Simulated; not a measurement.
Unnamed-code run on a (001) slab of CsPbCl3 (cut from a parent of space group no. 221; 10 atoms in the cell): self-consistent single point.

Level of theory: PBE (plane waves, PAW; the unnamed code).

The change in words: vacuum of 30 angstrom (first run: 14 Å). Reference geometry:
```xyz
10
Lattice="5.6380 0.0000 0.0000 0.0000 5.6380 0.0000 0.0000 0.0000 22.4570" Properties=species:S:1:pos:R:3 pbc="T T T"
Cs     0.0000     0.0000     9.8190
Pb     2.8190     2.8190     7.0000
Cl     2.8190     0.0000     7.0000
Cl     0.0000     2.8190     7.0000
Cl     2.8190     2.8190     9.8190
Cs     0.0000     0.0000    15.4570
Pb     2.8190     2.8190    12.6380
Cl     2.8190     0.0000    12.6380
Cl     0.0000     2.8190    12.6380
Cl     2.8190     2.8190    15.4570
```

Reference input (self-consistent single point, DFT, PBE, plane waves, default PAW files): basis.ecutwfc = 420 eV; kpoints.mp_grid.grid = 3 3 1; hamiltonian.xc = pbe; hamiltonian.pseudopotentials = {kind: paw} (the program's default PAW files); scf.occupations.method = fermi_dirac; scf.occupations.width = 0.05 eV. This run's input differs from it in these lines:

Input for the unnamed code:
```diff
@@ -4,14 +4,14 @@
     - [0.00000000, 5.63805000, 0.00000000]
-    - [0.00000000, 0.00000000, 22.45698600]
+    - [0.00000000, 0.00000000, 38.45698700]
   atoms:
-    - { symbol: Cs, position: [0.00000000, 0.00000000, 0.43723500] }
-    - { symbol: Pb, position: [0.50000000, 0.50000000, 0.31170700] }
-    - { symbol: Cl, position: [0.50000000, 0.00000000, 0.31170700] }
-    - { symbol: Cl, position: [0.00000000, 0.50000000, 0.31170700] }
-    - { symbol: Cl, position: [0.50000000, 0.50000000, 0.43723500] }
-    - { symbol: Cs, position: [0.00000000, 0.00000000, 0.68829300] }
-    - { symbol: Pb, position: [0.50000000, 0.50000000, 0.56276500] }
-    - { symbol: Cl, position: [0.50000000, 0.00000000, 0.56276500] }
-    - { symbol: Cl, position: [0.00000000, 0.50000000, 0.56276500] }
-    - { symbol: Cl, position: [0.50000000, 0.50000000, 0.68829300] }
+    - { symbol: Cs, position: [0.00000000, 0.00000000, 0.46334800] }
+    - { symbol: Pb, position: [0.50000000, 0.50000000, 0.39004600] }
+    - { symbol: Cl, position: [0.50000000, 0.00000000, 0.39004600] }
+    - { symbol: Cl, position: [0.00000000, 0.50000000, 0.39004600] }
+    - { symbol: Cl, position: [0.50000000, 0.50000000, 0.46334800] }
+    - { symbol: Cs, position: [0.00000000, 0.00000000, 0.60995400] }
+    - { symbol: Pb, position: [0.50000000, 0.50000000, 0.53665200] }
+    - { symbol: Cl, position: [0.50000000, 0.00000000, 0.53665200] }
+    - { symbol: Cl, position: [0.00000000, 0.50000000, 0.53665200] }
+    - { symbol: Cl, position: [0.50000000, 0.50000000, 0.60995400] }
 basis:
```

Log, with long lists cut:

```
SCF iter   1: F=—  HF=-41646.177773 eV  |F-HF|=—  |Δ(HF+E_count)|=         —  Δρ=8.02e-4  dr2=5.16e-2  ethr=1.77e-3  ⟨swp⟩=16.3  Hψ=1011  notcnv=0  defer=1
all-band conjugate gradients solve this SCF's bands
preconditioner: auto → Resta (q_TF=auto, 1.760 Å⁻¹)
SCF iter   2: F=—  HF=-41646.167138 eV  |F-HF|=—  |Δ(HF+E_count)|=   1.06e-2  Δρ=4.86e-4  dr2=4.81e-3  ethr=5.87e-5  ⟨swp⟩=3.3  Hψ=319  notcnv=0  defer=14
   [... lines left out ...]
SCF iter   4: F=—  HF=-41646.166908 eV  |F-HF|=—  |Δ(HF+E_count)|=   4.39e-4  Δρ=5.16e-5  dr2=4.15e-5  ethr=5.35e-7  ⟨swp⟩=2.0  Hψ=256  notcnv=0  defer=14
SCF iter   5: F=—  HF=-41646.166798 eV  |F-HF|=—  |Δ(HF+E_count)|=   1.10e-4  Δρ=1.42e-5  dr2=3.17e-6  ethr=4.72e-8  ⟨swp⟩=2.0  Hψ=296  notcnv=0  defer=14
SCF iter   6: F=—  HF=-41646.166800 eV  |F-HF|=—  |Δ(HF+E_count)|=   2.12e-6  Δρ=5.49e-6  dr2=8.30e-7  ethr=3.61e-9  ⟨swp⟩=2.0  Hψ=274  notcnv=0  defer=14
SCF iter   7: F=-41646.166800 eV  HF=-41646.166800 eV  |F-HF|=9.95e-8  |Δ(HF+E_count)|=   5.72e-8  Δρ=1.76e-6  dr2=3.11e-8  ethr=1.14e-10  ⟨swp⟩=19.7  Hψ=1137  notcnv=0
SCF 1 converged in 7 iterations: F = -41646.166800 eV  dr2 = 3.11e-8
Free energy (F): -41646.166800 eV
Internal energy: -41646.166800 eV  (E = F + TS)
E sigma→0 (E₀):  -41646.166800 eV
Fermi energy:    -1.341797 eV
--- Forces (eV/Å), atoms counted from 1 ---
  atom   1  Cs    -0.00000000    -0.00000000    -0.16939553
  atom   2  Pb     0.00000000     0.00000000     0.05130122
  atom   3  Cl     0.00000000     0.00000000     0.14171956
  atom   4  Cl     0.00000000    -0.00000000     0.14171956
  atom   5  Cl    -0.00000000    -0.00000000    -0.55694028
  atom   6  Cs    -0.00000000    -0.00000000    -0.37947581
  atom   7  Pb     0.00000000     0.00000000     0.27134875
  atom   8  Cl     0.00000000     0.00000000     0.06466819
  atom   9  Cl     0.00000000     0.00000000     0.06466819
  atom  10  Cl     0.00000000    -0.00000000     0.37027881
--- Stress (GPa, compression-positive) ---
        0.085242       0.000000      -0.000000
        0.000000       0.085242       0.000000
       -0.000000       0.000000       0.015508
  P = ⅓ Tr σ = 0.0620 GPa (0.620 kbar)
  The stress holds the Pulay correction. Without it, at fixed plane waves, as pw.x and ABINIT print it: P = 0.0604 GPa
```

The run converged in 7 iterations. Against the reference run the free energy goes up by 1.4 meV/atom, the largest force goes from 0.623 to 0.557 eV/Å and the gap on the mesh goes from 3.434 to 3.491 eV.

The starting cell has typed, rounded lattice constants, without a prior relaxation at this level. The slab is cut from that crystal, and its faces are unrelaxed. Its lattice was rescaled by up to half a per cent. Spin-orbit coupling is off. Spin polarisation is off, though cut faces can carry moments; a gap of a slab can lie between surface states. The two faces of this cut differ, and no dipole correction was used.
